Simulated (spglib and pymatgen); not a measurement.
# Ag₃O: one structure

A powder of Ag3O is trigonal.

Simulated powder pattern, Cu Kα, λ = 1.54184 Å (kinematic, ideal powder, no thermal factors, no anomalous dispersion; the 18 strongest lines at most, above 1 %, up to 2θ = 90°):

```csv
2θ (°),I/Imax (%)
17.83,2.7
19.24,1.3
33.65,19
36.12,21
38.33,100
39.05,1.9
50.19,21
55.42,2.5
55.87,3.9
60.17,17
66.42,15
70.74,2.0
72.23,14
73.63,12
76.63,1.7
82.09,4.3
86.28,3.6
86.35,5.5
```

Question: What lattice and cell parameters give these lines?

Answer: Centring P, a = 5.3271 Å, b = 5.3271 Å, c = 4.9740 Å, α = 90.00°, β = 90.00°, γ = 120.00°. Lines: 17.83° (0001), 19.24° (1 0 -1 0), 33.65° (1 1 -2 0), 36.12° (0002), 38.33° (1 1 -2 1)+(2 -1 -1 1), 39.05° (2 0 -2 0), 50.19° (2 -1 -1 2)+(1 1 -2 2), 55.42° (0003), 55.87° (3 -1 -2 1)+(2 1 -3 1), 60.17° (3 0 -3 0), 66.42° (1 1 -2 3)+(2 -1 -1 3), 70.74° (2 2 -4 0), 72.23° (3 0 -3 2), 73.63° (4 -2 -2 1)+(2 2 -4 1), 76.63° (0004), 82.09° (2 2 -4 2)+(4 -2 -2 2), 86.28° (3 0 -3 3), 86.35° (2 -1 -1 4)+(1 1 -2 4). The structure behind the pattern has space group P-31m (No. 162); the lines alone need not fix it.

Structure: Materials Project mp-27819, relaxed with DFT. Analysis: spglib and pymatgen, 0.01 Å.
